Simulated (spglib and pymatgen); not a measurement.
YAlPt in Pnma

Space group Pnma (No. 62); a = 6.927 Å, b = 4.412 Å, c = 7.697 Å, α = 90.00°, β = 90.00°, γ = 90.00°

| atom | site | symmetry | x | y | z |
|---|---|---|---|---|---|
| Y | 4c | .m. | 0.0257 | 0.2500 | 0.6833 |
| Al | 4c | .m. | 0.1470 | 0.2500 | 0.0657 |
| Pt | 4c | .m. | 0.2759 | 0.2500 | 0.3857 |

In the conventional cell, repeated periodically, the Pt atom at (0.2759, 0.2500, 0.3857) of the first cell is replaced by Sc; no atom relaxes.

Q: Which space group has the crystal after this change?

A: Monoclinic, point group m (order 2, from 8), Pearson symbol mP12. (No energy is implied.) Sites in one of the equivalent settings:

Space group Pm (No. 6); a = 6.927 Å, b = 4.412 Å, c = 7.697 Å, α = β = γ = 90.00°

| atom | site | symmetry | x | y | z |
|---|---|---|---|---|---|
| Y | 1a | m | 0.0257 | 0.0000 | 0.6833 |
| Y | 1b | m | 0.9743 | 0.5000 | 0.3167 |
| Y | 1b | m | 0.4743 | 0.5000 | 0.1833 |
| Y | 1a | m | 0.5257 | 0.0000 | 0.8167 |
| Al | 1a | m | 0.1470 | 0.0000 | 0.0657 |
| Al | 1b | m | 0.8530 | 0.5000 | 0.9343 |
| Al | 1b | m | 0.3530 | 0.5000 | 0.5657 |
| Al | 1a | m | 0.6470 | 0.0000 | 0.4343 |
| Sc | 1a | m | 0.2759 | 0.0000 | 0.3857 |
| Pt | 1b | m | 0.7241 | 0.5000 | 0.6143 |
| Pt | 1b | m | 0.2241 | 0.5000 | 0.8857 |
| Pt | 1a | m | 0.7759 | 0.0000 | 0.1143 |

The structure is the DFT-relaxed one (GGA, GGA+U or r2SCAN) of Materials Project entry mp-1095478. By spglib and pymatgen, symprec 0.01 Å.
